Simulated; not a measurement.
CCl$_{2}$F$_{2}$, charge -1, doublet, at the geometry of the source list (a state made from the parent by changing its charge; the spin is typed, not shown lowest) (a gas-phase anion, which may not be bound at this level). Base run: SVWN5/def2-SV(P) run with an electronic-structure code.

Geometry (Å):
```xyz
5

F     -0.0637    -0.9259    -1.0221
C     -0.0073    -0.0800     0.0041
F     -0.0946    -0.8135     1.1114
Cl    -1.3730     1.0408    -0.0747
Cl     1.5387     0.7786    -0.0187
```
Charge -1, spin multiplicity 2.
Orbitals are unrestricted.
All else is at the program's defaults.

Each row names what was changed in the base input (with any setting that the change needs).

```
change               basis functions       E (Eh)
-------------------  ---------------  -----------
base                              78  -1153.06653
basis = STO-3G                    33  -1139.88025
basis = 3-21G                     53  -1147.81674
basis = def2-SVP                  78  -1153.06653
basis = 6-31+G*                  103  -1153.59298
basis = 6-311G**                 108  -1153.69169
basis = def2-SVPD                120  -1153.17304
basis = pc-2                     158  -1153.76297
basis = cc-pVTZ                  158  -1153.72958
basis = cc-pV(T+d)Z              168  -1153.73467
basis = def2-TZVPP               177  -1153.73018
basis = def2-TZVPD               209  -1153.76720
basis = def2-QZVPP               311  -1153.79736
```

Totals compare only among sets that treat the same electrons; sets with core potentials leave the core out.

A gas-phase anion may not be bound at this level; its values then depend on the basis.
